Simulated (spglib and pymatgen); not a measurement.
**Ba₂ZrInO₆: a form to analyse**

Space group Fm-3m (No. 225); a = 8.563 Å, b = 8.563 Å, c = 8.563 Å, α = 90.00°, β = 90.00°, γ = 90.00°

```
atom  site  symmetry       x       y       z
----  ----  --------  ------  ------  ------
Ba      8c      -43m  0.2500  0.2500  0.2500
Zr      4b      m-3m  0.5000  0.5000  0.5000
In      4a      m-3m  0.0000  0.0000  0.0000
O      24e      4m.m  0.0000  0.0000  0.2538
```

Task: Which lines does a powder of this crystal give with Cu Kα radiation (λ = 1.54184 Å)?

Result: Simulated powder pattern, Cu Kα, λ = 1.54184 Å (kinematic, ideal powder, no thermal factors, no anomalous dispersion; the 30 strongest lines at most, above 1 %, up to 2θ = 90°):

```tsv
2θ (°)	I/Imax (%)	hkl
29.51	100	(220)
36.35	4.6	(222)
42.22	31	(400)
52.34	41	(422)
61.23	19	(440)
69.42	18	(620)
73.34	1.3	(622)
77.18	6.4	(444)
84.71	21	(642)
```

Structure: Materials Project mp-1228073, relaxed with DFT. Worked out with spglib and pymatgen to 0.01 Å.
